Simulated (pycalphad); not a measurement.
Source of the numbers: pycalphad with the COST 507 light-alloy database (1999); pressure 1 atm. The data set is of 1999 and partly superseded. Amounts are mole fractions of atoms.

Task: Give the equilibrium state of Ta-1.229Al (wt.%) at 1477 °C.

Result: bcc, fraction 0.923, with 0.96 Al wt.%; SIGMA, fraction 0.077, with 5.3 Al wt.%.

Task: Give the equilibrium state of Ta-1.229Al (wt.%) at 2277 °C.

Result: bcc, fraction 0.935, with 0.97 Al wt.%; liquid, fraction 0.065, with 5.9 Al wt.%.

Database names, with the compositions (at.%) that they take in these runs: SIGMA: Ta 73 Al 27.
